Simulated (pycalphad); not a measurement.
Computed with pycalphad from the COST 507 light-alloy database (1999), at 1 atm. The database dates from 1999; later assessments differ in places, in temperatures and in the compounds included. Kinetics are ignored, which matters at the lower temperatures.

Al-0.5663Ti (wt.%): equilibrium cooling sequence

```
T (K)         phases above        phases below
------  ------------------  ------------------
1077.0              LIQUID  AL3M_D022 + LIQUID
938.0   AL3M_D022 + LIQUID     FCC_A1 + LIQUID
935.4      FCC_A1 + LIQUID              FCC_A1
798.6               FCC_A1  AL3M_D022 + FCC_A1
```

Changes were sought between steps of 50 K, so a narrower field can be missed.

Database names, with the compositions (at.%) that they take in these runs: AL3M_D022: Al 75 Ti 25. FCC_A1 is fcc.
